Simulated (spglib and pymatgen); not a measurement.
Simulated powder pattern, Cu Kα, λ = 1.54184 Å (kinematic, ideal powder, no thermal factors, no anomalous dispersion; the 14 strongest lines at most, above 1 %, up to 2θ = 90°):

```
2θ (°)  I/Imax (%)
------  ----------
15.45           29
21.72           36
25.43          100
25.59           30
27.90           89
29.14           61
30.92           25
31.05           27
31.20           37
35.01           68
35.76           83
36.26           36
45.01           35
47.59           22
```

Problem. Which structure gives this pattern?
A. Yb3SnO, Pm-3m (No. 221), a = b = c = 4.7685 Å, α = β = γ = 90.00°
B. YbI2O, Pnma (No. 62), a = 8.7607 Å, b = 5.1255 Å, c = 11.4680 Å, α = β = γ = 90.00°
C. YbAsO4, I4₁/amd, origin choice 1 (No. 141), a = b = 7.2218 Å, c = 6.4243 Å, α = β = γ = 90.00°
D. CsYbI3, Pnma (No. 62), a = 8.7846 Å, b = 12.3995 Å, c = 8.5711 Å, α = β = γ = 90.00°

Solution. B, YbI2O, Pnma (No. 62), a = 8.7607 Å, b = 5.1255 Å, c = 11.4680 Å, α = β = γ = 90.00°

Other candidates: YbAsO4, DFT-relaxed, Materials Project mp-12387; CsYbI3, DFT-relaxed, Materials Project mp-1185576; Yb3SnO, DFT-relaxed, Materials Project mp-11651.

Coordinates from mp-1188247 of the Materials Project (computed, not measured). (spglib and pymatgen; tolerance 0.01 Å.)
